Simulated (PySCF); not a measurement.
C₂H₃O₂, charge +1, singlet, at a GFN2-xTB geometry, atoms displaced at random by about 0.05 Å a coordinate. Base run: PySCF with B3LYP/STO-3G.

Here is a job for PySCF.
```python
from pyscf import gto, scf, dft
from pyscf.geomopt import geometric_solver

mol = gto.Mole()
mol.atom = '''
    C     0.024231    0.680090    0.065228
    C    -0.008518   -0.837591   -0.071517
    O     0.906612    1.428751    0.150386
    H    -0.957541    1.302611    0.048387
    O    -1.134089   -1.375993   -0.036404
    H     0.903259   -1.253851   -0.075331
    H     1.887422    0.989506    0.177113
'''
mol.basis = 'sto-3g'
mol.charge = 1
mol.spin = 0
mol.verbose = 3
mol.build()

def method(m):
    mf = dft.RKS(m)
    mf.xc = 'b3lyp'
    return mf

conv, mol_eq = geometric_solver.kernel(method(mol), maxsteps=100)
print('optimisation converged:', conv)
print(mol_eq.tostring(format='xyz'))
mf = method(mol_eq)
mf.kernel()
```

Variants of this job, named by their change:

| change | ΔE vs base (kJ/mol) | optimiser steps | core-seconds (rough) | outcome |
|---|---|---|---|---|
| base | 0.00 | 14 | 20 | converged |
| convergence_set = TURBOMOLE | 0.00 | 14 | 30 | converged |
| coordsys = hdlc | 0.00 | 15 | 30 | converged |
| convergence_set = GAU_LOOSE | 0.00 | 12 | 20 | converged |
| convergence_set = GAU_VERYTIGHT | - | - | - | not converged |
| trust = 0.5 | 0.00 | 14 | 20 | converged |
| coordsys = dlc | 0.00 | 13 | 30 | converged |
